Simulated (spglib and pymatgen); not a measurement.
**GePd$_{2}$ in P-62m**

Space group P-62m (No. 189); a = b = 6.693 Å, c = 3.498 Å, α = β = 90.00°, γ = 120.00°

```csv
atom,site,symmetry,x,y,z
Ge,2c,-6..,0.3333,0.6667,0.0000
Ge,1b,-62m,0.0000,0.0000,0.5000
Pd,3g,m2m,0.3936,0.3936,0.5000
Pd,3f,m2m,0.0000,0.2666,0.0000
```

In the conventional cell, repeated periodically, the Pd atom at (0.3936, 0.3936, 0.5000) of the first cell is replaced by Sc; no atom relaxes.

Question: Which space group has the crystal after this change?

Answer: Orthorhombic, point group mm2 (order 4, from 12), Pearson symbol oS18. Sites in one of the equivalent settings:

Space group Amm2 (No. 38); a = 3.4979 Å, b = 11.5929 Å, c = 6.6931 Å, α = 90.00°, β = 90.00°, γ = 90.00°

```
atom  site  symmetry       x       y       z
----  ----  --------  ------  ------  ------
Ge      4d       m..  0.0000  0.3333  0.0000
Ge      2b       mm2  0.5000  0.5000  0.5000
Pd      4e       m..  0.5000  0.3032  0.3032
Sc      2b       mm2  0.5000  0.5000  0.8936
Pd      4d       m..  0.0000  0.1333  0.1333
Pd      2a       mm2  0.0000  0.0000  0.7334
```

Structure: Materials Project mp-423, relaxed with DFT. Worked out with spglib and pymatgen to 0.01 Å.
